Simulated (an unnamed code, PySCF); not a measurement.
C$_{3}$H$_{7}$O, doublet, geometry from GFN2-xTB. Base run: CCSD(T)/STO-3G in PySCF.

PySCF was given this input:
```python
from pyscf import gto, scf, cc

mol = gto.M(
    atom='''
C     1.91385627   -0.12087547   -0.14067622
C     0.60381123    0.52436598   -0.00077401
C    -0.56157971   -0.50769357   -0.00198513
O    -1.80806189    0.09440323    0.22006983
H     2.37610994   -0.59093524    0.70509010
H     2.34317710   -0.28478900   -1.10961007
H     0.53703291    1.06628308    0.94684874
H     0.42814253    1.22470035   -0.82289626
H    -0.55334707   -1.05923986   -0.95218419
H    -0.42328940   -1.21683942    0.81617148
H    -1.97985779    0.73081272   -0.48336624
''',
    basis='sto-3g',
    spin=1,
    verbose=3,
)

mf = scf.UHF(mol)
mf.kernel()

mycc = cc.CCSD(mf)
mycc.kernel()
et = mycc.ccsd_t()
print('E(CCSD(T)) = %.10f' % (mycc.e_tot + et))
```

The same geometry, method and basis name were run in the unnamed code and PySCF, at each program's defaults and at the settings that a row names. The base is PySCF at its defaults. Differences at the defaults can come from grids, fitting, cores and function types together.

```tsv
code and settings	ΔE vs base (mEh)	basis functions	E (Eh)	SCF cycles	SCF-reference dipole (D)
PySCF, defaults (exact integrals, spherical functions, all electrons correlated)	0.000	27	-190.29654	11	1.41
unnamed code, defaults (factorised integrals, spherical functions, frozen core)	1.304	27	-190.29524	-	-
PySCF, frozen core	1.287	27	-190.29525	11	1.41
unnamed code, high accuracy, frozen core	1.287	27	-190.29525	-	-
```

Open shells are given as the SCF converged; they aren't shown to be the lowest states, and a large step between rows can be another state.
